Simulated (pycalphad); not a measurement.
An equivalent pycalphad script:

```python
from pycalphad import Database, equilibrium, calculate, variables as v
import numpy as np
db = Database('COST507.tdb')
comps = ['MG', 'CU', 'ZN', 'VA']
phases = ['BCC_B2', 'CUMG2', 'CUZN_GAMMA', 'FCC_A1', 'HCP_A3', 'HCP_ZN', 'LAVES_C14', 'LAVES_C15', 'LAVES_C36', 'LIQUID', 'MG2ZN11', 'MG2ZN3', 'MG7ZN3', 'MGZN', 'MGZN2']
eq = equilibrium(db, comps, phases, {v.X('CU'): 0.0047, v.X('ZN'): 0.0081, v.T: np.arange(1050, 349, -25), v.P: 101325, v.N: 1}, output=['HM', 'SM'])
```

All values are pycalphad results on the COST 507 light-alloy database (1999) (1 atm), not direct measurements. The database dates from 1999; later assessments differ in places, in temperatures and in the compounds included. Amounts are mole fractions of atoms. Kinetics are ignored, which matters at the lower temperatures.

Results at three of the temperatures:

```
T = 925.00 K, P = 101325 Pa, N = 1 mol of atoms
G = -42381 J/mol, H = 25993 J/mol, S = 73.92 J/(mol K)  (SER reference)
chemical potentials (J/mol): Mg -41613, Cu -102912, Zn -100847
phase             fraction      x(Mg)      x(Cu)      x(Zn)
LIQUID              1.0000     0.9872     0.0047     0.0081
```

```
T = 600.00 K, P = 101325 Pa, N = 1 mol of atoms
G = -23061 J/mol, H = 7791 J/mol, S = 51.42 J/(mol K)  (SER reference)
chemical potentials (J/mol): Mg -22675, Cu -50871, Zn -53993
phase             fraction      x(Mg)      x(Cu)      x(Zn)
HCP_A3              0.9857     0.9967   5.17e-05     0.0033
LAVES_C15           0.0143     0.3351     0.3247     0.3402
```

```
T = 475.00 K, P = 101325 Pa, N = 1 mol of atoms
G = -17026 J/mol, H = 4319 J/mol, S = 44.94 J/(mol K)  (SER reference)
chemical potentials (J/mol): Mg -16661, Cu -47027, Zn -44128
phase             fraction      x(Mg)      x(Cu)      x(Zn)
HCP_A3              0.9837     0.9980   1.99e-06     0.0020
LAVES_C15           0.0163     0.3336     0.2881     0.3783
```

Changes of the phase set, refined by bisection:

```tsv
T (K)	phases above	phases below
912.7	LIQUID	HCP_A3 + LIQUID
712 ± 4	HCP_A3 + LIQUID	CUMG2 + HCP_A3 + LAVES_C15
641.2	CUMG2 + HCP_A3 + LAVES_C15	HCP_A3 + LAVES_C15
```

Database names, with the compositions (at.%) that they take in these runs: LAVES_C15: Zn 32-41 Mg 33 Cu 26-34; CUMG2: Mg 67 Cu 33. HCP_A3 is hcp.
